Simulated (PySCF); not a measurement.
PySCF job for C₂H₃BO₃, SMILES O=C1COB1O, TDDFT-PBE/def2-SVPD. Geometry optimised at PBE0-D3(BJ)/def2-SVP. The structure was generated by enumeration, and PubChem lists no compound with its InChIKey, so it may never have been made. One conformer was computed; it need not be the lowest.

```python
import numpy as np
from pyscf import gto, scf, dft, tdscf

mol = gto.M(
    atom='''
    O     1.30491842    1.61005410   -0.00000000
    C     0.42173997    0.80354602   -0.00000000
    C    -1.11461900    0.92693716   -0.00000000
    O    -1.27048008   -0.50938630   -0.00000000
    B     0.07164612   -0.78856872   -0.00000000
    O     0.62868274   -2.00496324    0.00000000
    H    -1.54821061    1.38853966    0.90267314
    H    -1.54821062    1.38853966   -0.90267313
    H     1.59049615   -1.98277127    0.00000000
    ''',
    basis='def2-SVPD',
    charge=0,
    spin=0,
    symmetry=True,
    max_memory=1600,
    verbose=4,
)
mf = dft.RKS(mol, xc='pbe').density_fit(auxbasis='def2-universal-jkfit')
mf.grids.level = 3
mf.conv_tol = 1e-9
mf.max_cycle = 100
mf.kernel()
mf.grids = dft.Grids(mol).set(level=1).build(with_non0tab=True)  # coarser grid for the response kernel
td = tdscf.TDDFT(mf)
td.singlet = True
td.nstates = 10
td.conv_tol = 1e-4
td.positive_eig_threshold = 1e-6
td.kernel(x0=td.get_init_guess(mf, 15))
td.analyze()
tt = tdscf.TDA(mf)
tt.singlet = False
tt.nstates = 4
tt.conv_tol = 1e-4
tt.positive_eig_threshold = 1e-6
tt.kernel(x0=tt.get_init_guess(mf, 9))
tt.analyze(verbose=3)
```

Program output:

```
PySCF version 2.14.0

[INPUT] verbose = 4
[INPUT] num. atoms = 9
[INPUT] num. electrons = 44
[INPUT] charge = 0
[INPUT] spin (= nelec alpha-beta = 2S) = 0
[INPUT] symmetry True subgroup None
[INPUT] Mole.unit = angstrom
[INPUT] Symbol           X                Y                Z      unit          X                Y                Z       unit  Magmom
[INPUT]  1 O      1.304918420000   1.610054100000   0.000000000000 AA    2.465938428700   3.042561294733   0.000000000000 Bohr   0.0
[INPUT]  2 C      0.421739970000   0.803546020000   0.000000000000 AA    0.796973039082   1.518481906284   0.000000000000 Bohr   0.0
[INPUT]  3 C     -1.114619000000   0.926937160000   0.000000000000 AA   -2.106324643237   1.751657367082   0.000000000000 Bohr   0.0
[INPUT]  4 O     -1.270480080000  -0.509386300000   0.000000000000 AA   -2.400859397916  -0.962600598606   0.000000000000 Bohr   0.0
[INPUT]  5 B      0.071646120000  -0.788568720000   0.000000000000 AA    0.135391544688  -1.490178911199   0.000000000000 Bohr   0.0
[INPUT]  6 O      0.628682740000  -2.004963240000   0.000000000000 AA    1.188038197841  -3.788831413421   0.000000000000 Bohr   0.0
[INPUT]  7 H     -1.548210610000   1.388539660000   0.902673140000 AA   -2.925694036046   2.623959670497   1.705805014601 Bohr   0.0
[INPUT]  8 H     -1.548210620000   1.388539660000  -0.902673130000 AA   -2.925694054943   2.623959670497  -1.705804995704 Bohr   0.0
[INPUT]  9 H      1.590496150000  -1.982771270000   0.000000000000 AA    3.005602125675  -3.746894667956   0.000000000000 Bohr   0.0

nuclear repulsion = 209.372288124425
point group symmetry = Cs
symmetry origin: [-8.58966534e-10  4.29483207e-10  4.29483207e-10]
symmetry axis x: [ 1.00000000e+00  1.55547333e-09 -1.46918585e-10]
symmetry axis y: [ 1.55547333e-09 -1.00000000e+00 -1.89511359e-10]
symmetry axis z: [ 1.46918585e-10 -1.89511407e-10  1.00000000e+00]
num. orbitals of irrep A' = 104
num. orbitals of irrep A" = 49
number of shells = 63
number of NR pGTOs = 219
number of NR cGTOs = 153
basis = def2-SVPD
ecp = {}


[settings echo left out]
init E= -328.778417098061
HOMO (A') = -0.295746578745108  LUMO (A") = -0.165478346716273  gap/eV = 3.54478
cycle= 1 E= -327.773654577093  delta_E=    1  |g|=  1.1  |ddm|=  4.3
HOMO (A') = -0.0967401268184678  LUMO (A") = -0.0257602664141523  gap/eV = 1.93146
cycle= 2 E= -326.435787006334  delta_E= 1.34  |g|= 2.79  |ddm|=  3.8
HOMO (A') = -0.201439858184585  LUMO (A") = -0.0961215686566354  gap/eV = 2.86586
cycle= 3 E= -327.977348493631  delta_E= -1.54  |g|= 0.369  |ddm|= 3.06
HOMO (A') = -0.208168297635007  LUMO (A") = -0.114972373411651  gap/eV = 2.53599
cycle= 4 E= -327.998410692098  delta_E= -0.0211  |g|= 0.22  |ddm|= 0.506
HOMO (A') = -0.223189809975806  LUMO (A") = -0.123344892488945  gap/eV = 2.71692
cycle= 5 E= -328.006913898314  delta_E= -0.0085  |g|= 0.0711  |ddm|= 0.24
HOMO (A') = -0.214063622696631  LUMO (A") = -0.116376982427003  gap/eV = 2.65819
cycle= 6 E= -328.00797435794  delta_E= -0.00106  |g|= 0.0189  |ddm|= 0.086
HOMO (A') = -0.213446239280805  LUMO (A") = -0.115641670044314  gap/eV = 2.66140
cycle= 7 E= -328.008034313362  delta_E= -6e-05  |g|= 0.00774  |ddm|= 0.0209
HOMO (A') = -0.213857739711329  LUMO (A") = -0.115999510851093  gap/eV = 2.66286
cycle= 8 E= -328.008046179528  delta_E= -1.19e-05  |g|= 0.0015  |ddm|= 0.00759
HOMO (A') = -0.213881436115806  LUMO (A") = -0.116031941106317  gap/eV = 2.66262
cycle= 9 E= -328.008046622833  delta_E= -4.43e-07  |g|= 0.000521  |ddm|= 0.00235
HOMO (A') = -0.213899289308433  LUMO (A") = -0.116026082396088  gap/eV = 2.66327
cycle= 10 E= -328.008046684787  delta_E= -6.2e-08  |g|= 0.000133  |ddm|= 0.000837
HOMO (A') = -0.21391419338356  LUMO (A") = -0.116041429448164  gap/eV = 2.66325
cycle= 11 E= -328.008046688053  delta_E= -3.27e-09  |g|= 7.77e-05  |ddm|= 0.000274
HOMO (A') = -0.213907865751237  LUMO (A") = -0.116035726109803  gap/eV = 2.66324
cycle= 12 E= -328.008046689458  delta_E= -1.41e-09  |g|= 8.06e-06  |ddm|= 0.000106
HOMO (A') = -0.213906975397548  LUMO (A") = -0.116034824940872  gap/eV = 2.66324
cycle= 13 E= -328.008046689458  delta_E= 4.55e-13  |g|= 8.29e-06  |ddm|= 2.03e-05
HOMO (A') = -0.213907215349244  LUMO (A") = -0.116035698941787  gap/eV = 2.66322
Extra cycle  E= -328.00804668938  delta_E= 7.74e-11  |g|= 2.11e-05  |ddm|= 2.6e-05
converged SCF energy = -328.00804668938
tot grids = 38496
Overwritten attributes  positive_eig_threshold  of <class 'pyscf.tdscf.rks.CasidaTDDFT'>


******** <class 'pyscf.tdscf.rks.CasidaTDDFT'> for <class 'pyscf.df.df_jk.DFSymAdaptedRKS'> ********
nstates = 10 singlet
deg_eia_thresh = 1.000e-03
wfnsym = None
conv_tol = 0.0001
eigh lindep = 1e-12
eigh level_shift = 0
eigh max_cycle = 100


Excitation energies (eV)
[2.94844474 5.02924389 5.08447329 5.62251793 6.17423806 6.42682681
 6.56129893 6.80756023 6.89861745 7.02037202]

** Singlet excitation energies and oscillator strengths **
Excited State   1:   A"      2.94844 eV    420.51 nm  f=0.0003
      22 -> 23        0.70754
Excited State   2:   A'      5.02924 eV    246.53 nm  f=0.0034
      21 -> 23       -0.70117
Excited State   3:   A'      5.08447 eV    243.85 nm  f=0.0071
      22 -> 24        0.70615
Excited State   4:   A"      5.62252 eV    220.51 nm  f=0.0000
      20 -> 23       -0.70513
Excited State   5:   A'      6.17424 eV    200.81 nm  f=0.0314
      22 -> 25       -0.70234
Excited State   6:   A'      6.42683 eV    192.92 nm  f=0.0129
      22 -> 26       -0.70051
Excited State   7:   A"      6.56130 eV    188.96 nm  f=0.0183
      22 -> 27        0.70406
Excited State   8:   A'      6.80756 eV    182.13 nm  f=0.0308
      19 -> 23       -0.69177
Excited State   9:   A"      6.89862 eV    179.72 nm  f=0.0001
      17 -> 23        0.70053
Excited State  10:   A"      7.02037 eV    176.61 nm  f=0.0010
      21 -> 24       -0.70280

** Transition electric dipole moments (AU) **
state          X           Y           Z        Dip. S.      Osc.
  1        -0.0000      0.0000      0.0667      0.0045      0.0003
  2        -0.1534      0.0617      0.0000      0.0273      0.0034
  3        -0.0781     -0.2262     -0.0000      0.0573      0.0071
  4        -0.0000     -0.0000     -0.0079      0.0001      0.0000
  5         0.3664     -0.2703      0.0000      0.2073      0.0314
  6        -0.2302     -0.1694      0.0000      0.0817      0.0129
  7         0.0000     -0.0000     -0.3374      0.1139      0.0183
  8         0.1386     -0.4066     -0.0000      0.1846      0.0308
  9         0.0000     -0.0000      0.0272      0.0007      0.0001
 10        -0.0000      0.0000      0.0771      0.0060      0.0010

** Transition velocity dipole moments (imaginary part, AU) **
state          X           Y           Z        Dip. S.      Osc.
  1         0.0000      0.0000      0.0112      0.0001      0.0008
  2        -0.0277      0.0121     -0.0000      0.0009      0.0033
  3        -0.0134     -0.0421     -0.0000      0.0019      0.0069
  4        -0.0000      0.0000     -0.0009      0.0000      0.0000
  5         0.0874     -0.0617     -0.0000      0.0115      0.0337
  6        -0.0526     -0.0382      0.0000      0.0042      0.0119
  7        -0.0000      0.0000     -0.0787      0.0062      0.0171
  8         0.0338     -0.1005     -0.0000      0.0112      0.0300
  9         0.0000      0.0000      0.0079      0.0001      0.0002
 10         0.0000     -0.0000      0.0203      0.0004      0.0011

** Transition magnetic dipole moments (imaginary part, AU) **
state          X           Y           Z
  1         0.7128      0.8081      0.0000
  2         0.0000      0.0000      0.3989
  3         0.0000     -0.0000     -0.1673
  4        -0.1834      0.2471      0.0000
  5         0.0000      0.0000      0.2920
  6         0.0000      0.0000      0.1601
  7         0.5710      0.1502     -0.0000
  8         0.0000      0.0000      0.2616
  9         0.3879      0.1031      0.0000
 10        -0.0244      0.1549      0.0000
Overwritten attributes  positive_eig_threshold  of <class 'pyscf.tdscf.rks.TDA'>


******** <class 'pyscf.tdscf.rks.TDA'> for <class 'pyscf.df.df_jk.DFSymAdaptedRKS'> ********
nstates = 4 triplet
deg_eia_thresh = 1.000e-03
wfnsym = None
conv_tol = 0.0001
eigh lindep = 1e-12
eigh level_shift = 0
eigh max_cycle = 100


Excitation energies (eV)
[2.27370505 4.38702261 5.01009988 5.12662479]

** Triplet excitation energies and oscillator strengths **
Excited State   1:   A"      2.27371 eV    545.30 nm  f=0.0000
Excited State   2:   A'      4.38702 eV    282.62 nm  f=0.0000
Excited State   3:   A'      5.01010 eV    247.47 nm  f=0.0000
Excited State   4:   A"      5.12662 eV    241.84 nm  f=0.0000
```

The run converged.

Cost: around 50 core-seconds (rough).
